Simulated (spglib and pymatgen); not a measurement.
Sr2SiCl2O3 structure problem

Space group I4/m (No. 87); a = b = 11.2952 Å, c = 9.6715 Å, α = β = γ = 90.00°

```json
[
 {"atom": "Sr", "site": "16i", "symmetry": "1", "x": "0.0814", "y": "0.2510", "z": "0.2299"},
 {"atom": "Si", "site": "8h", "symmetry": "m..", "x": "0.3179", "y": "0.4035", "z": "0.0000"},
 {"atom": "Cl", "site": "8h", "symmetry": "m..", "x": "0.2551", "y": "0.0964", "z": "0.0000"},
 {"atom": "Cl", "site": "4e", "symmetry": "4..", "x": "0.0000", "y": "0.0000", "z": "0.2010"},
 {"atom": "Cl", "site": "4d", "symmetry": "-4..", "x": "0.0000", "y": "0.5000", "z": "0.2500"},
 {"atom": "O", "site": "8h", "symmetry": "m..", "x": "0.0503", "y": "0.1641", "z": "0.5000"},
 {"atom": "O", "site": "16i", "symmetry": "1", "x": "0.2449", "y": "0.1293", "z": "0.3543"}
]
```

Primitive lattice vectors (Å):
```
-5.6476   5.6476   4.8357
 5.6476  -5.6476   4.8357
 5.6476   5.6476  -4.8357
```

### Question
Give the reciprocal lattice vectors (with 2π) and the volume of the Brillouin zone.

### Answer
rows in 1/Å:
```
0.0000  0.5563  0.6497
0.5563  0.0000  0.6497
0.5563  0.5563  0.0000
```

Zone volume 0.4021 Å⁻³.

### Question
Reduce the Γ-centred 4×4×4 Monkhorst–Pack mesh by symmetry and time reversal: how many points are left?

### Answer
14 of 64.

The structure is the DFT-relaxed one (GGA, GGA+U or r2SCAN) of Materials Project entry mp-557304. (spglib and pymatgen; tolerance 0.01 Å.)
